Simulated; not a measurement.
MD summary: Al7Si near 1060 K

System: composition Al7Si, cell Al56Si8, first heated far above this temperature, then brought to it [in the run: it was liquid; mean temperature 1082 K (target 1060 K); density 2.33 g/cm³].

Level of theory: PBE (plane waves, PAW).

```
Item                                                                Value
-----------------  ------------------------------------------------------
number of atoms                                                        64
time step                                   2.0 fs; target pressure 0 GPa
sampled time       6.0 ps (NVE); in preparation the cell's shape was held
plane-wave cutoff                                                  420 eV
k-points                                       one point, (1/4, 1/4, 1/4)
Fermi-Dirac width                                                0.091 eV
spin                                not polarised; no spin-orbit coupling
```

- mean temperature = 1082 ± 9 K
- mean pressure = 0.30 ± 0.06 GPa
- volume per atom = 19.3 Å³
- density = 2.33 g/cm³
- first peak of g(Al-Al) = 2.76 Å, height 2.6
- first minimum of g(Al-Al) = near 3.9 Å
- first peak of g(Al-Si) = 2.61 Å, height 3.1
- first minimum of g(Al-Si) = near 3.4 Å
- first peak of g(Si-Si) = 2.49 Å, height 3.7
- first minimum of g(Si-Si) = near 3.0 Å
- coordination of Al (bonds up to Al-Al 3.86, Al-Si 3.42 Å) = 11.7 (12-fold 31 %, 11-fold 27 %, 13-fold 20 %)
- coordination of Si (bonds up to Al-Si 3.42, Si-Si 3.02 Å) = 8.5 (9-fold 32 %, 8-fold 32 %, 10-fold 15 %)
- Al-Al-Si angle = mean 96°, spread 34°, most frequent near 52°
- Al-Al-Al angle = mean 96°, spread 34°, most frequent near 56°
- Al-Si-Al angle = mean 98°, spread 33°, most frequent near 62°
- state = all species diffuse (liquid)
- diffusion coefficient of Al (no finite-size correction) = 6.3 × 10⁻⁵ cm²/s (± 0.7)
- diffusion coefficient of Si (no finite-size correction) = 10 × 10⁻⁵ cm²/s (± 2)
- mean vibrational (phonon) frequency = 5.2 THz

The cell was prepared with CHGNet: 80 FIRE steps from the random lattice; melt: 1200 steps of 2.0 fs, 1445 K, NVT (Langevin); cool: 300 steps of 2.0 fs, 1445 to 1060 K, NVT (Langevin); cool: 600 steps of 2.0 fs, 1060 K, Langevin with a Berendsen-type barostat every 10 steps; settle: 1200 steps of 2.0 fs, 1060 K, Langevin with a Berendsen-type barostat every 10 steps; hold: 300 steps, 1060 K, NVT (Langevin) at the mean cell. DFT then ran 330 Langevin steps, with the cell rescaled towards the target pressure between stages. The atoms began on random sites, so units and networks may differ from a laboratory melt's. On the run's last frame a denser k-mesh moved the forces by 0.104 eV/Å rms, the static pressure by 0.04 GPa and the free energy by 0 meV/atom, which is about how far such values are converged. Warnings of the run: stress scf threshold loose, symmetry auto disabled.

The run lasts picoseconds, in a cell of about a nanometre.

The run took roughly 13 core-hours.
